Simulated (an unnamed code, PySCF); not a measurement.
C4H7FO, SMILES O[C@H]1C[C@@H](F)C1.

The structure is a stationary point at PBE0-D3(BJ)/def2-SVP. The structure was generated by enumeration; whether it is a known compound was not checked. One conformer was computed; it need not be the lowest.

Vertical ionisation energy (IE) and electron affinity (EA) in eV. Rows of orbital energies are one-electron estimates. Where ΔSCF, EOM or ADC give a negative EA the extra electron is unbound and the value depends on the basis.

```tsv
level	IE	EA
−ε(HOMO), −ε(LUMO), HF/def2-TZVP (PySCF)	11.75	-3.50
−ε(HOMO), −ε(LUMO), PBE/def2-TZVP (PySCF)	6.26	0.01
ΔSCF, CAM-B3LYP/def2-SVPD (unnamed code), final states of multiplicity 2 and 2	10.47	-1.64
ΔSCF, PBE/def2-SVPD (unnamed code), final states of multiplicity 2 and 2	9.74	-1.38
```

### Question
What vertical singlet–triplet gap does ΔSCF give with CAM-B3LYP/def2-SVPD (unnamed code) and with PBE/def2-SVPD (unnamed code)? (An estimate is asked for; the answer gives what the named calculation found.)

### Answer
6.87 and 6.28 eV (triplet above singlet where positive).
